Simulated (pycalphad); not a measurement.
All values are pycalphad results on the COST 507 light-alloy database (1999) (1 atm), not direct measurements. The data set is of 1999 and partly superseded. Amounts are mole fractions of atoms.

Task: Give the equilibrium state of Al-11.64Zn-4.86Sn (at.%) at 307 °C.

Result: FCC_A1, fraction 0.924, with 10.1 Zn, 0.01 Sn at.%; LIQUID, fraction 0.076, with 30.1 Zn, 64.0 Sn at.%.

Task: Give the equilibrium state of Al-11.64Zn-4.86Sn (at.%) at 207 °C.

Result: FCC_A1, fraction 0.890, with 6.3 Zn, <0.01 Sn at.%; LIQUID, fraction 0.058, with 15.0 Zn, 83.6 Sn at.%; HCP_ZN, fraction 0.052, with 99.23 Zn, 0.06 Sn at.%.

FCC_A1 is fcc; HCP_ZN is hcp (Zn).
